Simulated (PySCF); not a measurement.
Gas-phase reaction: SiH2(NH2)2 = H2SiNH + 2 H + NH

Method: PySCF energies (xtb for GFN2) plus ideal-gas RRHO corrections (1 bar). † marks an energy on the PBE0/def2-TZVP geometry and frequencies; other levels use their own. MP2 freezes the core. Open shells (unrestricted): H (multiplicity 2), NH (multiplicity 3); the rest are closed-shell singlets. GFN2 has no spin-polarisation term. B3LYP is the form with VWN-RPA correlation. SiH2(NH2)2, H2SiNH: computed as isolated molecules; such fragments, hydroxides, amides, oligomers or adducts are transient or little studied in the gas. MP2 isn't extrapolated to the basis-set limit.

| level | ΔH°(298 K), kJ |
|---|---|
| B3LYP/def2-TZVP† | ___ |
| BLYP/def2-TZVP† | 1050 |
| GFN2-xTB | 1253 |
| MP2/def2-SVP† | ___ |
| MP2/def2-TZVPP† | 1096 |
| PBE/def2-SVP | 1075 |
| PBE/def2-TZVP† | ___ |
| r2SCAN/def2-TZVP† | ___ |
| LDA/def2-TZVP† | 1238 |

**Question.** Complete the blanks.

**Answer.** 
- B3LYP/def2-TZVP†, ΔH°(298 K), kJ: 1081
- MP2/def2-SVP†, ΔH°(298 K), kJ: 1041
- PBE/def2-TZVP†, ΔH°(298 K), kJ: 1077
- r2SCAN/def2-TZVP†, ΔH°(298 K), kJ: 1086
